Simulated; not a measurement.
**Rh(100) / 3 layers Al(100) / Rh(100): resistance against film thickness**

How does the resistance across the layers grow with the film in Rh(100) / 3 layers Al(100) / Rh(100)?

Main program and level: unnamed code; plane-wave DFT, PBEsol, PAW files; ballistic transport by layer matching (Landauer), zero bias; PAW set soft_1.

Most raw output is cut from this account.

**1. The structure**

The cell holds 12 atoms: 9 Rh and 3 Al. Its edges and angles: a = 2.689 Å, b = 2.689 Å, c = 23.993 Å, α = 90.0°, β = 90.0°, γ = 90.0°. It derives from Rh and Al. Regions: lead, 9 atoms (9 Rh); films, 3 atoms (3 Al). The structure is stacked along c, and the current runs across the ab planes.

**2. With 3 layers**

The film is laid into the lead at the lead's in-plane lattice, and the cell closes on the lead's own image. The mesh across the current, 28×28, is finer than the density's, because channels open and close sharply across the zone. Energies from -1 to 1 eV in steps of 0.036 eV cover the slope of the Fermi function at 300 K, so the program can form a conductance.

Contents of input.yaml:

```yaml
crystal:
  lattice:
    - [2.6891977995, 0.0, 0.0]
    - [0.0, 2.6891977995, 0.0]
    - [0.0, 0.0, 23.9929866719]
  atoms:
    - { symbol: Rh, position: [0.0, 0.0, 0.0396272049] }
    - { symbol: Rh, position: [0.5, 0.5, 0.1188816148] }
    - { symbol: Rh, position: [0.0, 0.0, 0.1981360247] }
    - { symbol: Rh, position: [0.5, 0.5, 0.2773904346] }
    - { symbol: Al, position: [0.0, 0.0, 0.3648026914] }
    - { symbol: Al, position: [0.5, 0.5, 0.4603727951] }
    - { symbol: Al, position: [0.0, 0.0, 0.5559428987] }
    - { symbol: Rh, position: [0.5, 0.5, 0.6433551555] }
    - { symbol: Rh, position: [0.0, 0.0, 0.7226095654] }
    - { symbol: Rh, position: [0.5, 0.5, 0.8018639753] }
    - { symbol: Rh, position: [0.0, 0.0, 0.8811183852] }
    - { symbol: Rh, position: [0.5, 0.5, 0.9603727951] }
kpoints:
  mp_grid: { grid: [14, 14, 2] }
hamiltonian:
  xc: pbesol
  pseudopotentials: { kind: paw, paw: { folder: soft_1 }, xc_functional: pbe }
scf:
  occupations: { method: fermi_dirac, width: 0.1 }
output:
  transmission: { leads: [[0, 1]], kmesh: [28, 28], e_range: [-1.0, 1.0], de: 0.036 }
  write_potential: true
  write_density: true
  volumetric_format: npy
  elf: true
```

Launch:

```console
$ dft run input.yaml --threads 4 --pin off --max-ram 8192MiB --backend cpu --events-out ev --progress --plain --runs-dir out
```

The job ended after 2.1 min (4 threads of Arm Neoverse V2, shared host; peak memory 1.1 GiB).

This step gave:

- free energy: -58623.6868 eV
- energy at zero smearing: -58623.4661 eV
- Fermi energy: 18.06 eV
- cell area: 7.232 Å²
- step of the lead's potential: 2.5 meV
- ballistic conductance of the lead: 2.36e15 S/m²
- estimated errors of the lead's conductance: 0, 3.3, 0.5 % (band edges, k-mesh, distance from neutral)
- lead conductance per cell: 2.206 G₀
- conductance of the junction: 7.25e14 S/m²
- junction conductance per cell: 0.6771 G₀
- estimated errors of the junction's conductance: 0.3, 0.1, 4.7, 1.6, 1.2 % (energy step, band edges, k-mesh, leads' steps, distance from neutral)
- area resistance that the stack adds (contact term taken off, spin by spin): 0.9555 fΩ m²

Per spin. Transmission, zone mean against energy, zero at the Fermi level:

```csv
energy (eV),"transmission, zone mean"
-1.000,0.607
-0.892,0.609
-0.820,0.590
-0.712,0.537
-0.640,0.512
-0.532,0.496
-0.424,0.522
-0.352,0.529
-0.244,0.537
-0.136,0.590
-0.064,0.629
0.008,0.680
0.044,0.708
0.116,0.747
0.224,0.769
0.296,0.778
0.332,0.762
0.404,0.736
0.512,0.676
0.620,0.653
0.692,0.627
0.800,0.609
0.872,0.612
0.980,0.649
```

Per spin. Open channels, zone mean, lead against energy, zero at the Fermi level:

```csv
energy (eV),"open channels, zone mean, lead"
-1.000,2.10
-0.964,2.17
-0.892,2.16
-0.856,2.14
-0.784,2.05
-0.748,1.97
-0.676,2.03
-0.640,2.02
-0.568,2.05
-0.532,2.02
-0.460,2.08
-0.424,2.04
-0.352,2.10
-0.316,2.09
-0.244,2.05
-0.208,2.08
-0.136,2.09
-0.100,2.12
-0.028,2.17
0.008,2.21
0.080,2.27
0.116,2.32
0.188,2.35
0.224,2.34
0.296,2.35
0.332,2.44
0.404,2.54
0.440,2.43
0.512,2.20
0.548,2.19
0.620,1.73
0.656,1.55
0.728,1.33
0.764,1.22
0.836,1.05
0.872,1.02
0.944,0.935
0.980,0.971
```

Transmission over k1 and k2. At 0.0080 eV from the Fermi level.

Ten even steps from '_' (0.00) to '@' (1.67), each cell a mean:
```
**##@@++++--==::==++++++**..**..**++++++==::==--++++@@##
##%%==::......--==++++++++::__::++++++++==--......::==%%
%%**::....============++::......::++============....::**
@@==..__++++==....::------------------::....==++++__..==
__==__::====::::--==++--------------++==--::::====::__==
::------==__--------==================--------__==------
++========..------======================------..========
++++++++==--++--==========================--++--==++++++
++++++++------========--==========--========------++++++
++----==__--::==========----------==========::--__==----
##**____..--::==========----==----==========::--..____**
==::::==__--::==========----------==========::--__==::::
++++++++::----========--====--====--========----::++++++
++++++++==--++========--==========--========++--==++++++
++++==++==::==----======================----==::==++==++
----==--==__--------==================--------__==--==--
__==..--==--::------++--------------++------::--==--..==
**==....++++==....::==--------------==::....==++++....==
@@**::..::++============..__::__..============++::..::**
**##==::......----++++++++::__::++++++++----......::==##
**%%%%++==::--::==++++++**..==..**++++++==::--::==++%%%%
++++@@++@@%%..__==++++++**--%%--**++++++==__..%%@@++@@++
```
Columns: k1 (b1) from -0.5 to 0.464; rows upwards: k2 (b2) from -0.5 to 0.464.

Open channels over k1 and k2. At 0.0080 eV from the Fermi level.

Values, 12 rows by 16 columns, each cell a mean:
```
3.78 3.33 1.86 1.16 1.29 1.69 1.96 2.00 2.49 2.00 1.88 1.47 1.10 1.43 2.53 3.67
2.12 1.67 1.90 2.31 2.43 2.76 2.57 2.29 2.78 2.41 2.59 2.67 2.43 2.14 1.69 1.98
0.65 1.31 2.67 1.49 1.86 2.10 2.14 2.14 2.14 2.14 2.14 1.98 1.86 1.69 2.57 0.90
1.82 1.65 2.80 2.06 2.00 2.00 2.00 2.08 2.14 2.02 2.00 2.00 2.00 2.37 2.57 1.39
2.00 1.92 2.47 2.43 2.00 2.00 2.76 3.04 3.29 2.92 2.33 2.00 2.00 2.78 2.04 2.00
3.35 2.12 2.63 2.43 2.00 2.24 3.08 3.94 4.00 3.63 2.78 2.00 2.00 2.82 2.24 2.49
2.49 2.00 2.22 2.43 2.00 2.12 2.98 3.67 3.86 3.41 2.57 2.00 2.00 2.61 2.04 2.00
2.00 1.80 2.67 2.43 2.00 2.00 2.37 2.53 2.71 2.43 2.16 2.00 2.00 2.86 2.16 1.88
1.14 1.59 2.76 1.69 2.00 2.00 2.00 2.00 2.00 2.00 2.00 2.00 2.00 1.88 2.71 1.08
1.33 1.20 2.47 1.53 1.71 2.45 2.55 2.43 2.59 2.47 2.57 2.08 1.71 1.80 2.20 1.14
2.76 2.39 1.59 2.08 2.43 2.27 2.12 2.00 2.33 2.08 2.06 2.43 2.31 1.82 1.86 2.76
4.00 3.51 2.06 1.04 0.94 1.84 2.00 2.49 3.35 2.12 1.98 1.61 0.51 1.65 2.55 3.94
```
Columns: k1 (b1) from -0.5 to 0.464; rows upwards: k2 (b2) from -0.5 to 0.464.

Valence density in the ca plane at fractional y = 0.000, with atoms of Rh and Al within 0.2 Å of it. It is the smooth field of the valence electrons, not physical close to the nuclei.

Values in units of 1e0 e/Å³, 5 rows by 16 columns, each cell a mean:
```
4.3 5.3 0.3 0.3 6.1 3.5 0.2 0.2 0.1 0.2 0.2 0.1 0.2 0.1 0.2 0.2
0.8 0.9 0.3 0.3 1.0 0.7 0.3 0.2 0.2 0.2 0.2 0.2 0.2 0.2 0.2 0.3
0.4 0.4 0.3 0.3 0.4 0.3 0.3 0.3 0.2 0.2 0.2 0.2 0.2 0.2 0.2 0.3
1.6 2.0 0.3 0.3 2.3 1.3 0.3 0.2 0.2 0.2 0.2 0.2 0.2 0.2 0.2 0.2
5.8 7.0 0.3 0.3 8.1 4.7 0.2 0.2 0.1 0.1 0.1 0.1 0.2 0.1 0.2 0.2
```
Columns run along c (16.0 Å, from fractional 0.00 to 0.67 of the cell), rows up along a (2.7 Å). Atoms in or near the plane, at fractional coordinates: Rh at (0.04, 0.00), Rh at (0.20, 0.00), Al at (0.36, 0.00), Al at (0.56, 0.00).

ELF in the ca plane at fractional y = 0.000, with atoms of Rh and Al within 0.2 Å of it. It is the smooth field of the valence electrons, not physical close to the nuclei.

Values, 5 rows by 16 columns, each cell a mean:
```
0.50 0.55 0.21 0.22 0.59 0.46 0.21 0.34 0.19 0.34 0.39 0.33 0.46 0.12 0.37 0.21
0.28 0.29 0.26 0.26 0.30 0.27 0.26 0.35 0.55 0.59 0.57 0.58 0.59 0.55 0.43 0.26
0.26 0.25 0.27 0.27 0.25 0.26 0.27 0.34 0.62 0.61 0.64 0.67 0.59 0.65 0.42 0.27
0.34 0.37 0.24 0.24 0.40 0.32 0.24 0.35 0.42 0.52 0.50 0.49 0.56 0.38 0.43 0.24
0.56 0.61 0.21 0.22 0.65 0.52 0.20 0.32 0.21 0.29 0.35 0.27 0.41 0.15 0.33 0.20
```
Columns run along c (16.0 Å, from fractional 0.00 to 0.67 of the cell), rows up along a (2.7 Å). Atoms in or near the plane, at fractional coordinates: Rh at (0.04, 0.00), Rh at (0.20, 0.00), Al at (0.36, 0.00), Al at (0.56, 0.00).

Electrostatic potential energy in the ca plane at fractional y = 0.000, with atoms of Rh and Al within 0.2 Å of it. With pseudopotentials it is smooth inside the atoms' cores, unlike the true potential.

Ten even steps from '0' (-51 eV) to '9' (21 eV), each cell a mean:
```
61002799998300159999987898799999998799789999
84225899999632479999997777899999998777789999
98778999999877799999999878999999999888899999
99999999999999999999999999999999999999999999
99889999999988899999999888999999999988999999
86447999999754589999998777899999999777899999
72003899998410169999997887799999998788789999
61001799998300049999987998799999997899789999
```
Columns run along c (16.0 Å, from fractional 0.00 to 0.67 of the cell; values clipped at the 3rd and 97th percentile), rows up along a (2.7 Å). Atoms in or near the plane, at fractional coordinates: Rh at (0.04, 0.00), Rh at (0.20, 0.00), Al at (0.36, 0.00), Al at (0.56, 0.00).

The lead's potential steps by 2.5 meV from period to period, small in itself. The program estimates the junction's conductance to 4.7 % from the k-mesh, 1.2 % from the leads' distance from neutral and 1.6 % from their steps.

By hand: 1/G − 1/G_lead = 1/0.7254 − 1/2.364 = 0.956 fΩ m² with G in 10¹⁵ S/m².

**3. With 5 layers, k-mesh 14×14×1, film layers 5**

The stack now holds 5 film layers; the k-mesh follows the cell, and the energies span -0.27 to 0.27 eV.

System of this step: Rh(100) / 5 layers Al(100) / Rh(100). The cell holds 14 atoms: 9 Rh and 5 Al. Its edges and angles: a = 2.689 Å, b = 2.689 Å, c = 28.579 Å, α = 90.0°, β = 90.0°, γ = 90.0°. It derives from Rh and Al. Regions: lead, 9 atoms (9 Rh); films, 5 atoms (5 Al). The structure is stacked along c, and the current runs across the ab planes.

Contents of input.yaml:

```yaml
crystal:
  lattice:
    - [2.6891977995, 0.0, 0.0]
    - [0.0, 2.6891977995, 0.0]
    - [0.0, 0.0, 28.5790111198]
  atoms:
    - { symbol: Rh, position: [0.0, 0.0, 0.033268296] }
    - { symbol: Rh, position: [0.5, 0.5, 0.0998048879] }
    - { symbol: Rh, position: [0.0, 0.0, 0.1663414798] }
    - { symbol: Rh, position: [0.5, 0.5, 0.2328780717] }
    - { symbol: Al, position: [0.0, 0.0, 0.3062634349] }
    - { symbol: Al, position: [0.5, 0.5, 0.3864975695] }
    - { symbol: Al, position: [0.0, 0.0, 0.466731704] }
    - { symbol: Al, position: [0.5, 0.5, 0.5469658386] }
    - { symbol: Al, position: [0.0, 0.0, 0.6271999732] }
    - { symbol: Rh, position: [0.5, 0.5, 0.7005853364] }
    - { symbol: Rh, position: [0.0, 0.0, 0.7671219283] }
    - { symbol: Rh, position: [0.5, 0.5, 0.8336585202] }
    - { symbol: Rh, position: [0.0, 0.0, 0.9001951121] }
    - { symbol: Rh, position: [0.5, 0.5, 0.966731704] }
kpoints:
  mp_grid: { grid: [14, 14, 1] }
hamiltonian:
  xc: pbesol
  pseudopotentials: { kind: paw, paw: { folder: soft_1 }, xc_functional: pbe }
scf:
  occupations: { method: fermi_dirac, width: 0.1 }
output:
  transmission:
    leads: [[0, 1]]
    kmesh: [28, 28]
    e_range: [-0.27, 0.27]
    de: 0.036
  write_potential: true
  write_density: true
  volumetric_format: npy
```

Elapsed: 72 s, on 4 threads; peak memory 0.96 GiB.

Numbers from this step:

```
free energy                                                                : -59672.6365 eV
energy at zero smearing                                                    : -59672.4001 eV
Fermi energy                                                               : 16.39 eV
step of the lead's potential                                               : 2.1 meV
conductance of the junction                                                : 7.20e14 S/m²
junction conductance per cell                                              : 0.6721 G₀
estimated errors of the junction's conductance                             : 0.4, 0.1, 6.5, 1.4, 0.5 % (energy step, band edges, k-mesh, leads' steps, distance from neutral)
area resistance that the stack adds (contact term taken off, spin by spin) : 0.9657 fΩ m²
```

Per spin. Table of transmission, zone mean by energy, zero at the Fermi level:

```csv
energy (eV),"transmission, zone mean"
-0.270,0.618
-0.234,0.610
-0.198,0.608
-0.162,0.623
-0.126,0.617
-0.090,0.648
-0.054,0.649
-0.018,0.668
0.018,0.679
0.054,0.685
0.090,0.694
0.126,0.703
0.162,0.718
0.198,0.717
0.234,0.715
0.270,0.730
```

The conductance of the junction is 7.2e14 S/m², 0.73 % under the 7.3e14 S/m² of the last finished run, within the error estimates, leads' steps apart, of 4.7 and 6.5 %.

**4. With 6 layers, k-mesh 14×14×1, film layers 6**

The stack now holds 6 film layers; the k-mesh follows the cell, and the energies span -0.27 to 0.27 eV.

System of this step: Rh(100) / 6 layers Al(100) / Rh(100). The cell holds 14 atoms: 8 Rh and 6 Al. Its edges and angles: a = 2.689 Å, b = 2.689 Å, c = 28.970 Å, α = 90.0°, β = 90.0°, γ = 90.0°. It derives from Rh and Al. Regions: lead, 8 atoms (8 Rh); films, 6 atoms (6 Al). The structure is stacked along c, and the current runs across the ab planes.

input.yaml, the sections that differ from step 3:

```yaml
crystal:
  lattice:
    - [2.6891977995, 0.0, 0.0]
    - [0.0, 2.6891977995, 0.0]
    - [0.0, 0.0, 28.9704733437]
  atoms:
    - { symbol: Rh, position: [0.0, 0.0, 0.0328187596] }
    - { symbol: Rh, position: [0.5, 0.5, 0.0984562788] }
    - { symbol: Rh, position: [0.0, 0.0, 0.164093798] }
    - { symbol: Rh, position: [0.5, 0.5, 0.2297313172] }
    - { symbol: Al, position: [0.0, 0.0, 0.302125064] }
    - { symbol: Al, position: [0.5, 0.5, 0.3812750384] }
    - { symbol: Al, position: [0.0, 0.0, 0.4604250128] }
    - { symbol: Al, position: [0.5, 0.5, 0.5395749872] }
    - { symbol: Al, position: [0.0, 0.0, 0.6187249616] }
    - { symbol: Al, position: [0.5, 0.5, 0.697874936] }
    - { symbol: Rh, position: [0.0, 0.0, 0.7702686828] }
    - { symbol: Rh, position: [0.5, 0.5, 0.835906202] }
    - { symbol: Rh, position: [0.0, 0.0, 0.9015437212] }
    - { symbol: Rh, position: [0.5, 0.5, 0.9671812404] }
# kpoints, hamiltonian, scf, output: as in step 3
```

It took 76 s on 4 threads; peak memory 0.93 GiB.

This step gave:

```
free energy                                                                : -53858.3277 eV
energy at zero smearing                                                    : -53858.1168 eV
Fermi energy                                                               : 15.33 eV
step of the lead's potential                                               : 4.9 meV
estimated errors of the lead's conductance                                 : 0, 3.4, 0.6 % (band edges, k-mesh, distance from neutral)
lead conductance per cell                                                  : 2.204 G₀
conductance of the junction                                                : 6.95e14 S/m²
junction conductance per cell                                              : 0.6486 G₀
estimated errors of the junction's conductance                             : 0.3, 0.5, 6.9, 5.6, 1.2 % (energy step, band edges, k-mesh, leads' steps, distance from neutral)
area resistance that the stack adds (contact term taken off, spin by spin) : 1.016 fΩ m²
```

Per spin. Transmission, zone mean against energy, zero at the Fermi level:

```csv
energy (eV),"transmission, zone mean"
-0.270,0.588
-0.234,0.578
-0.198,0.582
-0.162,0.615
-0.126,0.623
-0.090,0.614
-0.054,0.610
-0.018,0.635
0.018,0.659
0.054,0.688
0.090,0.684
0.126,0.688
0.162,0.723
0.198,0.718
0.234,0.711
0.270,0.723
```

The conductance of the junction is 6.9e14 S/m², 3.5 % under the 7.2e14 S/m² of the last finished run, within the error estimates, leads' steps apart, of 6.5 and 6.9 %.

**5. With 8 layers, k-mesh 14×14×1, film layers 8**

The stack now holds 8 film layers; the k-mesh follows the cell, and the energies span -0.27 to 0.27 eV.

System of this step: Rh(100) / 8 layers Al(100) / Rh(100). The cell holds 16 atoms: 8 Rh and 8 Al. Cell: a = 2.689 Å, b = 2.689 Å, c = 33.556 Å, α = 90.0°, β = 90.0°, γ = 90.0°. It derives from Rh and Al. Regions: lead, 8 atoms (8 Rh); films, 8 atoms (8 Al). The structure is stacked along c, and the current runs across the ab planes.

input.yaml, the sections that differ from step 4:

```yaml
crystal:
  lattice:
    - [2.6891977995, 0.0, 0.0]
    - [0.0, 2.6891977995, 0.0]
    - [0.0, 0.0, 33.5564977917]
  atoms:
    - { symbol: Rh, position: [0.0, 0.0, 0.0283335587] }
    - { symbol: Rh, position: [0.5, 0.5, 0.0850006761] }
    - { symbol: Rh, position: [0.0, 0.0, 0.1416677935] }
    - { symbol: Rh, position: [0.5, 0.5, 0.1983349109] }
    - { symbol: Al, position: [0.0, 0.0, 0.2608349109] }
    - { symbol: Al, position: [0.5, 0.5, 0.3291677935] }
    - { symbol: Al, position: [0.0, 0.0, 0.3975006761] }
    - { symbol: Al, position: [0.5, 0.5, 0.4658335587] }
    - { symbol: Al, position: [0.0, 0.0, 0.5341664413] }
    - { symbol: Al, position: [0.5, 0.5, 0.6024993239] }
    - { symbol: Al, position: [0.0, 0.0, 0.6708322065] }
    - { symbol: Al, position: [0.5, 0.5, 0.7391650891] }
    - { symbol: Rh, position: [0.0, 0.0, 0.8016650891] }
    - { symbol: Rh, position: [0.5, 0.5, 0.8583322065] }
    - { symbol: Rh, position: [0.0, 0.0, 0.9149993239] }
    - { symbol: Rh, position: [0.5, 0.5, 0.9716664413] }
# kpoints, hamiltonian, scf, output: as in step 4
```

Elapsed: 84 s, on 4 threads; peak memory 1.1 GiB; 5 min of CPU time.

This step gave:

```
free energy                                                                : -54907.2727 eV
energy at zero smearing                                                    : -54907.0431 eV
Fermi energy                                                               : 14.29 eV
step of the lead's potential                                               : 6 meV
estimated errors of the lead's conductance                                 : 0, 3.4, 0.7 % (band edges, k-mesh, distance from neutral)
lead conductance per cell                                                  : 2.202 G₀
conductance of the junction                                                : 7.47e14 S/m²
junction conductance per cell                                              : 0.6972 G₀
estimated errors of the junction's conductance                             : 0.1, 0, 7.5, 70.1, 1.3 % (energy step, band edges, k-mesh, leads' steps, distance from neutral)
area resistance that the stack adds (contact term taken off, spin by spin) : 0.9149 fΩ m²
```

Per spin. The transmission, zone mean by energy, zero at the Fermi level:

```csv
energy (eV),"transmission, zone mean"
-0.270,0.618
-0.234,0.609
-0.198,0.643
-0.162,0.642
-0.126,0.657
-0.090,0.645
-0.054,0.656
-0.018,0.691
0.018,0.699
0.054,0.736
0.090,0.740
0.126,0.758
0.162,0.771
0.198,0.753
0.234,0.740
0.270,0.758
```

The conductance of the junction is 7.5e14 S/m², 7.5 % over the 6.9e14 S/m² of the last finished run, within the error estimates, leads' steps apart, of 6.9 and 7.5 %. The estimate from the leads' steps, 70 %, is larger still.

(Part 1 of 2 ends here.)

[Logs are printed without paths, hosts, clocks, repeated set-up lines and the standing remarks that a program may print on its own settings, such as how far it seeks lower states.]

[Hosts, paths, dates, database ids (printed as entryN), source tags and the programs' standing remarks are cut or masked in the printed files.]
